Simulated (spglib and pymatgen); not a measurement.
# Sb5IO7: one structure

Space group P-62c (No. 190); a = b = 6.947 Å, c = 12.977 Å, α = β = 90.00°, γ = 120.00°

```tsv
atom	site	symmetry	x	y	z
Sb	4f	3..	0.3333	0.6667	0.0536
Sb	6h	m..	0.3603	0.0393	0.2500
I	2a	32.	0.0000	0.0000	0.0000
O	12i	1	0.0574	0.5503	0.1402
O	2d	-6..	0.6667	0.3333	0.2500
```

Primitive lattice vectors (Å):
```
 6.9474   0.0000   0.0000
-3.4737   6.0166   0.0000
 0.0000   0.0000  12.9769
```

**Question.** Compute the reciprocal basis b1, b2, b3 (a_i·b_j = 2π δ_ij).

**Answer.** rows in 1/Å:
```
0.9044  0.5222  0.0000
0.0000  1.0443  0.0000
0.0000  0.0000  0.4842
```

Zone volume 0.4573 Å⁻³.

**Question.** Reduce the Γ-centred 4×4×2 Monkhorst–Pack mesh by symmetry and time reversal: how many points are left?

**Answer.** 8 of 32.

Structure: Materials Project mp-28485, relaxed with DFT. (spglib and pymatgen; tolerance 0.01 Å.)
